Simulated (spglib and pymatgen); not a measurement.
```cif
data_Bi4Co52La24
_chemical_formula_sum 'La24 Co52 Bi4'
_space_group_name_H-M_alt 'I4/mcm'
_space_group_IT_number 140
_space_group_name_Hall '-I 4 2c'
_cell_length_a 8.10966
_cell_length_b 8.10966
_cell_length_c 23.27456
_cell_angle_alpha 90.000
_cell_angle_beta 90.000
_cell_angle_gamma 90.000
loop_
_atom_site_label
_atom_site_type_symbol
_atom_site_symmetry_multiplicity
_atom_site_Wyckoff_symbol
_atom_site_fract_x
_atom_site_fract_y
_atom_site_fract_z
_atom_site_occupancy
La1 La 8 f 0.00000 0.00000 0.09930 1
La2 La 16 l 0.34042 0.15958 0.17873 1
Co1 Co 4 d 0.00000 0.50000 0.00000 1
Co2 Co 16 k 0.06524 0.21312 0.00000 1
Co3 Co 16 l 0.32334 0.17666 0.05569 1
Co4 Co 16 l 0.11428 0.38572 0.08800 1
Bi1 Bi 4 a 0.00000 0.00000 0.25000 1
```

Question: Compute the powder pattern for neutron radiation (λ = 1.5401 Å).

Answer: Simulated powder pattern, neutron, λ = 1.5401 Å (kinematic, ideal powder, no thermal factors, coherent scattering alone; the 30 strongest lines at most, above 1 %, up to 2θ = 90°):

```json
[
 {"2θ (°)": "27.11", "d (Å)": "3.285", "I/Imax (%)": "81", "hkl": "(213)"},
 {"2θ (°)": "27.73", "d (Å)": "3.213", "I/Imax (%)": "44", "hkl": "(116)"},
 {"2θ (°)": "31.16", "d (Å)": "2.867", "I/Imax (%)": "28", "hkl": "(220)"},
 {"2θ (°)": "31.23", "d (Å)": "2.861", "I/Imax (%)": "56", "hkl": "(215)"},
 {"2θ (°)": "31.89", "d (Å)": "2.803", "I/Imax (%)": "55", "hkl": "(206)"},
 {"2θ (°)": "34.53", "d (Å)": "2.595", "I/Imax (%)": "30", "hkl": "(118)"},
 {"2θ (°)": "34.95", "d (Å)": "2.564", "I/Imax (%)": "100", "hkl": "(310)"},
 {"2θ (°)": "38.02", "d (Å)": "2.364", "I/Imax (%)": "42", "hkl": "(208)"},
 {"2θ (°)": "39.02", "d (Å)": "2.306", "I/Imax (%)": "19", "hkl": "(226)"},
 {"2θ (°)": "42.20", "d (Å)": "2.139", "I/Imax (%)": "21", "hkl": "(316)"},
 {"2θ (°)": "42.90", "d (Å)": "2.106", "I/Imax (%)": "63", "hkl": "(219)"},
 {"2θ (°)": "46.27", "d (Å)": "1.960", "I/Imax (%)": "36", "hkl": "(411)"},
 {"2θ (°)": "50.26", "d (Å)": "1.813", "I/Imax (%)": "38", "hkl": "(420)"},
 {"2θ (°)": "50.30", "d (Å)": "1.812", "I/Imax (%)": "20", "hkl": "(415)"},
 {"2θ (°)": "53.37", "d (Å)": "1.715", "I/Imax (%)": "52", "hkl": "(336)"},
 {"2θ (°)": "55.15", "d (Å)": "1.663", "I/Imax (%)": "39", "hkl": "(408)"},
 {"2θ (°)": "57.64", "d (Å)": "1.598", "I/Imax (%)": "45", "hkl": "(338)"},
 {"2θ (°)": "62.78", "d (Å)": "1.478", "I/Imax (%)": "22", "hkl": "(523)"},
 {"2θ (°)": "63.11", "d (Å)": "1.472", "I/Imax (%)": "33", "hkl": "(516)"},
 {"2θ (°)": "64.98", "d (Å)": "1.434", "I/Imax (%)": "22", "hkl": "(440)"},
 {"2θ (°)": "65.02", "d (Å)": "1.433", "I/Imax (%)": "21", "hkl": "(525)"},
 {"2θ (°)": "67.01", "d (Å)": "1.395", "I/Imax (%)": "58", "hkl": "(3 1 14)"},
 {"2θ (°)": "67.24", "d (Å)": "1.391", "I/Imax (%)": "22", "hkl": "(530)"},
 {"2θ (°)": "69.46", "d (Å)": "1.352", "I/Imax (%)": "27", "hkl": "(600)"},
 {"2θ (°)": "72.56", "d (Å)": "1.301", "I/Imax (%)": "24", "hkl": "(529)"},
 {"2θ (°)": "73.91", "d (Å)": "1.281", "I/Imax (%)": "34", "hkl": "(2 1 17)"},
 {"2θ (°)": "82.03", "d (Å)": "1.173", "I/Imax (%)": "32", "hkl": "(628)"},
 {"2θ (°)": "85.22", "d (Å)": "1.137", "I/Imax (%)": "22", "hkl": "(549)"},
 {"2θ (°)": "86.52", "d (Å)": "1.124", "I/Imax (%)": "26", "hkl": "(4 1 17)"},
 {"2θ (°)": "88.88", "d (Å)": "1.100", "I/Imax (%)": "41", "hkl": "(716)+(556)"}
]
```

Coordinates from mp-1200065 of the Materials Project (computed, not measured). By spglib and pymatgen, symprec 0.01 Å.
